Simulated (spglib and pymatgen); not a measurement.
CeBrO: trigonal, a = 3.9955 Å, b = 3.9955 Å, c = 30.3699 Å, α = 90.00°, β = 90.00°, γ = 120.00°.

### Question
Give the spacings of the planes (-1 -1 3) and (021) and the angle between them.

### Answer
d(-1 -1 3) = 1.960 Å, d(021) = 1.727 Å, angle between normals 146.9°; both lie in the zone [-7 1 -2].

### Question
Give the spacings of the planes (-1 2 0) and (3 -1 -2) and the angle between them.

### Answer
d(-1 2 0) = 1.998 Å, d(3 -1 -2) = 1.303 Å, angle between normals 109.0°; both lie in the zone [-4 -2 -5].

### Question
Compute d for (132) and (3 1 -2) and their interplanar angle.

### Answer
d(132) = 0.958 Å, d(3 1 -2) = 0.958 Å, angle between normals 33.0°; both lie in the zone [-1 1 -1].

Coordinates from mp-755464 of the Materials Project (computed, not measured). Analysis: spglib and pymatgen, 0.01 Å.
